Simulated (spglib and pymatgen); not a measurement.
Simulated powder pattern, Co Kα, λ = 1.79026 Å (kinematic, ideal powder, no thermal factors, no anomalous dispersion; the 14 strongest lines at most, above 1 %, up to 2θ = 90°):

| 2θ (°) | I/Imax (%) |
|---|---|
| 34.86 | 3.4 |
| 50.13 | 100 |
| 73.62 | 15 |
| 84.11 | 1.3 |

Problem. Pick the candidate that matches the pattern.
(A) TiNi, I4/mmm (No. 139), a = b = 6.1140 Å, c = 11.4702 Å, α = β = γ = 90.00°
(B) TiNi, Pm-3m (No. 221), a = b = c = 2.9881 Å, α = β = γ = 90.00°
(C) TiNi, P2₁/m (No. 11), a = 2.8917 Å, b = 3.9670 Å, c = 4.8256 Å, α = γ = 90.00°, β = 105.23°
(D) TiNi, P-1 (No. 2), a = 2.7399 Å, b = 4.6904 Å, c = 12.7930 Å, α = 89.99°, β = 89.91°, γ = 85.04°

Solution. B, TiNi, Pm-3m (No. 221), a = b = c = 2.9881 Å, α = β = γ = 90.00°

Other candidates: TiNi, DFT-relaxed, Materials Project mp-1048; TiNi, DFT-relaxed, Materials Project mp-640189; TiNi, DFT-relaxed, Materials Project mp-1190013.

Coordinates from mp-571 of the Materials Project (computed, not measured). Worked out with spglib and pymatgen to 0.01 Å.
